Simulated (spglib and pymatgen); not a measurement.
```
CELL_PARAMETERS angstrom
      1.58408    -4.21127     0.00000
      1.58408     4.21127     0.00000
      0.00000     0.00000    10.73894
ATOMIC_POSITIONS crystal
  Co 0.50000 0.50000 0.00000
  Co 0.50000 0.50000 0.50000
  B  0.79112 0.20888 0.25000
  B  0.20888 0.79112 0.75000
  B  0.08501 0.91499 0.60221
  B  0.91499 0.08501 0.39779
  B  0.91499 0.08501 0.10221
  B  0.08501 0.91499 0.89779
  W  0.49834 0.50166 0.25000
  W  0.50166 0.49834 0.75000
  W  0.78854 0.21146 0.60647
  W  0.21146 0.78854 0.39353
  W  0.21146 0.78854 0.10647
  W  0.78854 0.21146 0.89353
```

Question: Compute the reciprocal basis b1, b2, b3 (a_i·b_j = 2π δ_ij).

Answer: rows in 1/Å:
```
 1.9832  -0.7460   0.0000
 1.9832   0.7460   0.0000
 0.0000   0.0000   0.5851
```

Zone volume 1.731 Å⁻³.

Question: Reduce the Γ-centred 8×8×2 Monkhorst–Pack mesh by symmetry and time reversal: how many points are left?

Answer: 42 of 128.

The structure is the DFT-relaxed one (GGA, GGA+U or r2SCAN) of Materials Project entry mp-27768. (spglib and pymatgen; tolerance 0.01 Å.)
